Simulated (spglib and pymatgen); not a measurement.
# YSiOs2C: a form to analyse

This cell was written in a non-standard basis with a shifted origin.

```yaml
crystal:
  lattice:
    - [0.58289, -5.51402, -1.99069]
    - [0.02062, 0.03782, -3.87960]
    - [6.55373, 6.28783, -1.84391]
  atoms:
    - { symbol: C, position: [0.00198, 0.69649, 0.53260] }
    - { symbol: C, position: [0.50198, 0.19649, 0.03260] }
    - { symbol: Os, position: [0.89193, 0.97194, 0.09175] }
    - { symbol: Os, position: [0.73033, 0.80274, 0.59175] }
    - { symbol: Os, position: [0.27363, 0.59024, 0.47345] }
    - { symbol: Os, position: [0.11203, 0.42104, 0.97345] }
    - { symbol: Si, position: [0.78582, 0.17957, 0.78260] }
    - { symbol: Si, position: [0.21814, 0.21341, 0.28260] }
    - { symbol: Y, position: [0.34460, 0.90018, 0.78260] }
    - { symbol: Y, position: [0.65936, 0.49280, 0.28260] }
```

Determine the space group and list the independent atoms.

Orthorhombic, point group mmm, Pearson symbol oS20; the primitive cell holds 10 atoms. Sites, in one of the equivalent choices of origin:

Space group Cmcm (No. 63); a = 3.8798 Å, b = 11.1254 Å, c = 7.1541 Å, α = 90.00°, β = 90.00°, γ = 90.00°

| atom | site | symmetry | x | y | z |
|---|---|---|---|---|---|
| Y | 4c | m2m | 0.0000 | 0.5463 | 0.2500 |
| Si | 4c | m2m | 0.0000 | 0.2669 | 0.2500 |
| Os | 8f | m.. | 0.0000 | 0.1654 | 0.5591 |
| C | 4a | 2/m.. | 0.0000 | 0.0000 | 0.0000 |

Coordinates from mp-1205527 of the Materials Project (computed, not measured). (spglib and pymatgen; tolerance 0.01 Å.)
